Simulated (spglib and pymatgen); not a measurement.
Data:

```
CELL_PARAMETERS angstrom
      4.74152     0.00000     0.00000
      0.00000     6.32499     0.00000
     -0.02584     0.00000    14.74686
ATOMIC_POSITIONS crystal
  Si 0.24990 0.91680 0.13530
  Si 0.75010 0.08320 0.86470
  Si 0.75010 0.41680 0.36470
  Si 0.24990 0.58320 0.63530
  P  0.74570 0.30900 0.57270
  P  0.25430 0.69100 0.42730
  P  0.25430 0.80900 0.92730
  P  0.74570 0.19100 0.07270
  P  0.73840 0.60500 0.16840
  P  0.26160 0.39500 0.83160
  P  0.26160 0.10500 0.33160
  P  0.73840 0.89500 0.66840
  O  0.83540 0.00760 0.75280
  O  0.16460 0.99240 0.24720
  O  0.16460 0.50760 0.74720
  O  0.83540 0.49240 0.25280
  O  0.45190 0.79540 0.67920
  O  0.54810 0.20460 0.32080
  O  0.54810 0.29540 0.82080
  O  0.45190 0.70460 0.17920
  O  0.95250 0.74290 0.63190
  O  0.04750 0.25710 0.36810
  O  0.04750 0.24290 0.86810
  O  0.95250 0.75710 0.13190
  O  0.71210 0.43570 0.08970
  O  0.28790 0.56430 0.91030
  O  0.28790 0.93570 0.41030
  O  0.71210 0.06430 0.58970
  O  0.66310 0.16760 0.97490
  O  0.33690 0.83240 0.02510
  O  0.33690 0.66760 0.52510
  O  0.66310 0.33240 0.47490
  O  0.54460 0.08170 0.13650
  O  0.45540 0.91830 0.86350
  O  0.45540 0.58170 0.36350
  O  0.54460 0.41830 0.63650
  O  0.04950 0.13350 0.09190
  O  0.95050 0.86650 0.90810
  O  0.95050 0.63350 0.40810
  O  0.04950 0.36650 0.59190
```

Reduce this cell to its standard setting and name the space group.

Monoclinic, point group 2/m, Pearson symbol mP40; the primitive cell holds 40 atoms. Sites, in one of the equivalent choices of origin:

Space group P2₁/c (No. 14); a = 4.742 Å, b = 6.325 Å, c = 14.747 Å, α = γ = 90.00°, β = 90.10°

| atom | site | symmetry | x | y | z |
|---|---|---|---|---|---|
| Si | 4e | 1 | 0.2499 | 0.9168 | 0.1353 |
| P | 4e | 1 | 0.7457 | 0.1910 | 0.0727 |
| P | 4e | 1 | 0.2616 | 0.1050 | 0.3316 |
| O | 4e | 1 | 0.1646 | 0.9924 | 0.2472 |
| O | 4e | 1 | 0.5481 | 0.2046 | 0.3208 |
| O | 4e | 1 | 0.0475 | 0.2571 | 0.3681 |
| O | 4e | 1 | 0.7121 | 0.4357 | 0.0897 |
| O | 4e | 1 | 0.3369 | 0.8324 | 0.0251 |
| O | 4e | 1 | 0.5446 | 0.0817 | 0.1365 |
| O | 4e | 1 | 0.0495 | 0.1335 | 0.0919 |

Coordinates from mp-4769 of the Materials Project (computed, not measured). By spglib and pymatgen, symprec 0.01 Å.
